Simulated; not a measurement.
A user runs the unnamed code on SbPd (P1, 8 atoms in the cell) and asks whether the run is sound. The aim is a self-consistent single point with DFT, LDA (PW92), plane waves, default PAW files made with PBE.

The input file:

Input for the unnamed code:
```yaml
crystal:
  lattice:
    - [5.242398, 0.000000, 0.000000]
    - [0.000000, 5.242398, 0.000000]
    - [0.000000, 0.000000, 5.242398]
  atoms:
    - { symbol: Pd, position: [0.103951, 0.140837, 0.133600] }
    - { symbol: Pd, position: [0.647947, 0.356180, 0.845339] }
    - { symbol: Pd, position: [0.895150, 0.641457, 0.374281] }
    - { symbol: Pd, position: [0.360103, 0.857724, 0.638073] }
    - { symbol: Sb, position: [0.848064, 0.855993, 0.839242] }
    - { symbol: Sb, position: [0.351583, 0.667418, 0.153275] }
    - { symbol: Sb, position: [0.143429, 0.337077, 0.678483] }
    - { symbol: Sb, position: [0.649772, 0.143315, 0.337706] }
basis:
  ecutwfc: 125.0
kpoints:
  mp_grid: { grid: [4, 4, 4], shift: [0.5, 0.5, 0.5] }
hamiltonian:
  xc: lda
  pseudopotentials: { kind: paw }
scf:
  occupations: { method: methfessel_paxton, width: 0.272 }
output:
  forces: true
  eigenvalues: true
  stress: true
```

Output (repeated stretches shortened):

```
WARN basis.ecutwfc = 125 eV is below the records' recommended cutoff, and the density's cutoff is lower with it unless basis.ecutrho_ratio is high enough to …
WARN dft: RAYON_NUM_THREADS=1 ignored (pool sized by the plan → 1); use --threads N
Pseudopotentials: kind: paw
Pseudopotential: Pd, paw, valence charge 18
Pseudopotential: Sb, paw, valence charge 15
Crystal: 8 atoms, lattice volume = 144.075 Å³
Basis set: ecut = 125 eV, 461 PW (Γ)
Bands: 80, of which v1, the nominal top of the filled ones, is band 66 counted from 1 (65 counted from 0)
Symmetry: 1 space group operations
Space group: P1 (ITA 1), of the structure as read, at distance tolerance 5.2e-5 Å
k-points: 32 of 64 (time reversal used)
PAW frozen core: Pd, regenerated for the run's functional, and the local potential with it
PAW frozen core: Sb, regenerated for the run's functional, and the local potential with it
Initial density: superposition of atomic densities (neutral atoms: chi_scale 0, normalization atom), corrected by the library's trained network
Initial wavefunctions: pseudopotential atomic-orbital guess
Eigensolver: davidson
Functional: x = slater, c = lda
SCF iter   1: F=—  HF=-51840.795614 eV  |F-HF|=—  |Δ(HF+E_count)|=         —  Δρ=8.39e-1  dr2=6.98e2  ethr=1.77e-3  ⟨swp⟩=5.6  Hψ=9097  notcnv=0
all-band conjugate gradients solve this SCF's bands
preconditioner: auto → Kerker (q_TF=auto, 2.689 Å⁻¹)
SCF iter   2: F=—  HF=-51593.112693 eV  |F-HF|=—  |Δ(HF+E_count)|=    2.48e2  S|Δr|=    0.00e0  Δρ=5.11e-1  dr2=2.86e2  ethr=1.77e-3  ⟨swp⟩=4.0  Hψ=8125  notcnv=0  defer=125
   [... lines left out ...]
SCF iter  10: F=—  HF=-51449.793049 eV  |F-HF|=—  |Δ(HF+E_count)|=   1.12e-5  S|Δr|=    0.00e0  Δρ=2.09e-5  dr2=1.43e-6  ethr=1.61e-8  ⟨swp⟩=2.0  Hψ=3457  notcnv=0  defer=142
SCF iter  11: F=—  HF=-51449.793048 eV  |F-HF|=—  |Δ(HF+E_count)|=   3.82e-7  S|Δr|=    0.00e0  Δρ=5.55e-6  dr2=1.05e-7  ethr=1.09e-9  ⟨swp⟩=2.0  Hψ=2884  notcnv=0  defer=142
SCF iter  12: F=-51449.793048 eV  HF=-51449.793048 eV  |F-HF|=7.23e-9  |Δ(HF+E_count)|=   2.29e-8  S|Δr|=    0.00e0  Δρ=1.41e-6  dr2=8.75e-9  ethr=7.58e-11  ⟨swp⟩=10.1  Hψ=8543  notcnv=0
SCF 1 converged in 12 iterations: F = -51449.793048 eV  dr2 = 8.75e-9
Stability not checked (fill_not_monotonic)
Free energy (F): -51449.793048 eV
Internal energy: -51449.812914 eV  (E = F + TS)
E sigma→0 (E₀):  -51449.798014 eV
Entropy (-TS):   0.019866 eV (2.483 meV/atom)
Fermi energy:    17.754708 eV
--- Forces (eV/Å), atoms counted from 1 ---
  atom   1  Pd     4.65061517     2.16729545     3.30032623
  atom   2  Pd    -1.75132846     0.35131002    -0.07002136
  atom   3  Pd    -5.69208274     0.24383900    -4.71346837
   [... lines left out ...]
  atom   8  Sb    -2.48391684    -2.25449966     0.10967429
--- Stress (GPa, compression-positive) ---
      -23.639227     -19.562653      -8.230770
      -19.562653     -44.350358      -3.501485
       -8.230770      -3.501485     -25.983240
  P = ⅓ Tr σ = -31.3243 GPa (-313.243 kbar)
  The stress holds the Pulay correction. Without it, at fixed plane waves, as pw.x and ABINIT print it: P = -3695.9336 GPa
```

Problem. Is anything amiss in this input, and did it matter?

Solution. The run is not sound. The fault is a basis or grid far too coarse for these potentials. Far below the cutoff that the potentials were made for, the basis cannot represent the orbitals near the nuclei, and energies, forces and above all the stress go wrong. To fix it, restore the cutoff that the potentials need and check convergence. The run converged in 12 iterations without an error; against the sound input the free energy goes up by 159 eV/atom, the pressure goes from 8.98 to -31.32 GPa and the largest force goes from 1.908 to 7.394 eV/Å. At a fixed set of plane waves, without the program's Pulay estimate, the pressure is -3695.93 GPa against 8.93 GPa.

The sound input it was made from differs as follows (other fixes are possible):
```diff
-basis:
-  ecutwfc: 125.0
```

With that input, the run converged in 7 iterations: free energy E − TS (on the zero of these files) -52722.7215 eV; Fermi level (on the code's own zero) 17.83 eV; pressure 8.98 GPa; largest force (vector length) 1.908 eV/Å (DFT, LDA (PW92), plane waves, default PAW files made with PBE).

On the sound input: the starting cell was generated: these elements placed on a structure prototype, without a prior relaxation; it need not be a known phase or ordering of this composition. Its atoms were displaced at random from the sites of space group no. 198. Spin-orbit coupling is off. Spin polarisation is off. With a pressure of about 9 GPa the cell is away from its equilibrium volume at this level. Forces in this geometry exceed 1 eV/Å. The unnamed code's pressure includes its estimate of the finite-basis (Pulay) stress.
